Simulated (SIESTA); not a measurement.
A user runs SIESTA on ZnS (P6_3mc, 20 atoms in the cell) and asks whether the run is sound. The aim is a self-consistent single point with DFT, GGA PBE, numerical atomic orbitals TZP, PseudoDojo PBE standard norm-conserving potentials (rewritten from UPF to PSML).

This input was run:

```
# files in the folder: Zn.psml S.psml (PseudoDojo PBE standard)
SystemName  ZnS
SystemLabel siesta

NumberOfAtoms                20
NumberOfSpecies              2
%block ChemicalSpeciesLabel
  1 30 Zn
  2 16 S
%endblock ChemicalSpeciesLabel
LatticeConstant              1.0 Bohr
%block LatticeVectors
     7.190475934    0.000000000    0.000000000
    -3.595237967    6.227135130    0.000000000
     0.000000000    0.000000000   58.815297331
%endblock LatticeVectors
AtomicCoordinatesFormat      Ang
%block AtomicCoordinatesAndAtomicSpecies
     1.902519903    1.098418235    6.224743000  1
    -0.000001903    2.196839765   21.786600500  1
     0.000000000    0.000000000   24.898972000  1
     0.000000000    0.000000000    9.337114500  1
     1.902519903    1.098418235   28.011343500  1
    -0.000001903    2.196839765   12.449486000  1
    -0.000001903    2.196839765    3.115483871  1
     1.902519903    1.098418235   18.677341371  1
     0.000000000    0.000000000    0.003112372  1
     0.000000000    0.000000000   15.564969872  1
     1.902519903    1.098418235    8.555909253  2
    -0.000001903    2.196839765   24.117766754  2
     0.000000000    0.000000000    2.334278625  2
     0.000000000    0.000000000   17.896136125  2
     1.902519903    1.098418235   21.008507625  2
    -0.000001903    2.196839765    5.446650125  2
     0.000000000    0.000000000   27.230138254  2
     0.000000000    0.000000000   11.668280754  2
    -0.000001903    2.196839765   14.786876997  2
     1.902519903    1.098418235   30.348734497  2
%endblock AtomicCoordinatesAndAtomicSpecies

XC.functional                GGA
XC.authors                   PBE
PAO.BasisSize                TZP
PAO.EnergyShift              0.1 Ry
MeshCutoff                   300 Ry
%block kgrid.MonkhorstPack
    8   0   0  0.0
    0   8   0  0.0
    0   0   1  0.0
%endblock kgrid.MonkhorstPack
OccupationFunction           MP
OccupationMPOrder            0
ElectronicTemperature        580.23 K

MaxSCFIterations             150
SCF.Mixer.Method             Pulay
SCF.Mixer.Weight             0.25
SCF.Mixer.History            8
SCF.DM.Tolerance             1.0E-04
Diag.ParallelOverK           true
WriteForces                  true
```

The program printed (abridged):

```
reinit: Reading from file input.fdf

reinit: System Name: ZnS
reinit: System Label: siesta

coor:   Atomic-coordinates input format  =     Cartesian coordinates
coor:                                          (in Angstroms)

siesta: Atomic coordinates (Bohr) and species
   [... lines left out ...]
diag: Orthogonalization factor                      =  0.100E-05
diag: Memory factor                                 =  1.0000

superc: Internal auxiliary supercell:     3 x     3 x     3  =      27
superc: Number of atoms, orbitals, and projectors:    540  11340   9720

                        Single-point calculation

superc: Internal auxiliary supercell:     3 x     3 x     3  =      27
superc: Number of atoms, orbitals, and projectors:    540  11340   9720

outcell: Unit cell vectors (Ang):
        3.805036    0.000000    0.000000
       -1.902518    3.295258    0.000000
        0.000000    0.000000   31.123715

outcell: Cell vector modules (Ang)   :    3.805036    3.805036   31.123715
outcell: Cell angles (23,13,12) (deg):     90.0000     90.0000    120.0000
outcell: Cell volume (Ang**3)        :    390.2470
new_DM -- step:     1
Initializing Density Matrix...

Attempting to read DM from file... Failed...
DM filled with atomic data:

InitMesh: MESH = 36 x 36 x 360 = 466560
InitMesh: Mesh cutoff (required, used) =   300.000   329.859 Ry

stepf: Methfessel-Paxton step function
       Using Hermite-Gauss polynomials of order  0
        iscf     Eharris(eV)        E_KS(eV)     FreeEng(eV)     dDmax    Ef(eV) dHmax(eV)
   scf:    1   -51240.879604   -56773.602672   -56773.655793  2.199498 12.277642119.564618
   scf:    2   -59276.135142   -59502.222948   -59502.222948  1.866440  3.680727 22.896256
   scf:    3   -59617.461482   -59564.501786   -59564.501786  0.268780  3.986398 13.157067
   scf:    4   -59610.264476   -59591.472676   -59591.472676  0.234342  4.290647  4.184845
   scf:    5   -59594.241311   -59592.951344   -59592.951344  0.036114  4.966139  2.593269
   scf:    6   -59593.125388   -59593.557388   -59593.557388  0.091470  3.088728  1.603453
   scf:    7   -59593.991198   -59593.816731   -59593.816731  0.023622  6.085321  0.361871
   scf:    8   -59593.836802   -59593.827870   -59593.827870  0.004098  6.005373  0.158390
   scf:    9   -59593.832100   -59593.830347   -59593.830347  0.002328  5.958019  0.044096
   scf:   10   -59593.830648   -59593.830543   -59593.830543  0.000757  5.939911  0.002255
   scf:   11   -59593.830544   -59593.830544   -59593.830544  0.000087  5.939203  0.001140
   scf:   12   -59593.830544   -59593.830544   -59593.830544  0.000025  5.938700  0.000069
SCF Convergence by DM+H criterion
max |DM_out - DM_in|         :     0.0000253210
max |H_out - H_in|      (eV) :     0.0000689936
SCF cycle converged after 12 iterations

Using DM_out to compute the final energy and forces

siesta: E_KS(eV) =           -59593.8305

siesta: E_KS - E_eggbox =    -59593.8305

siesta: Atomic forces (eV/Ang):
     1   -0.000079    0.000045   -0.061558
     2    0.000079   -0.000045   -0.061558
     3   -0.000061    0.000036   -0.074456
   [... 17 lines left out ...]
   Tot    0.000000   -0.000000   -0.709103
   Max    0.088657
   Res    0.026370    sqrt( Sum f_i^2 / 3N )
   Max    0.088657    constrained

Stress tensor Voigt[x,y,z,yz,xz,xy] (kbar):      552.02      552.41      555.74        0.00       -0.00        0.34
   [... lines left out ...]
siesta: FreeEng =    -59593.830544
   [... lines left out ...]
siesta:     0.000210    0.344788    0.000000
siesta:    -0.000000    0.000000    0.346863

siesta: Cell volume =        390.247045 Ang**3

siesta: Pressure (static):
siesta:                Solid            Molecule  Units
siesta:          -0.00376187         -0.00375295  Ry/Bohr**3
siesta:          -0.34539906         -0.34458033  eV/Ang**3
siesta:        -553.39030455       -552.07855279  kBar
```

Is this run sound? If not, what is wrong?

The run is not sound. The fault is an energy shift that confines the orbitals too tightly. A large shift gives short orbitals and a poorer basis. To fix it, use a small shift. The run converged in 12 iterations without an error; against the sound input the free energy goes up by 14.2 eV/atom, the pressure goes from 3.87 to -55.34 GPa, the largest force goes from 0.023 to 0.089 eV/Å and the gap on the mesh goes from 2.462 to 4.209 eV.

The sound input it was made from differs as follows (other fixes are possible):
```diff
-PAO.EnergyShift              0.1 Ry
+PAO.EnergyShift              0.005 Ry
```

With that input, the run converged in 11 iterations: free energy E − TS -59876.9040 eV; top of the valence band (on the code's own zero) -3.86 eV; gap on the k-point mesh 2.46 eV; pressure 3.87 GPa; largest force (vector length) 0.023 eV/Å (DFT, GGA PBE, numerical atomic orbitals TZP, PseudoDojo PBE standard norm-conserving potentials (rewritten from UPF to PSML)).

On the sound input: the starting cell comes from a database of computed structures (which also holds hypothetical and non-ambient phases and stackings), without a prior relaxation at this level. Its lattice was rescaled by a random factor within 2.5 % of one. Values carry the incompleteness of an atom-centred basis. With a pressure of about 4 GPa the cell is away from its equilibrium volume at this level.
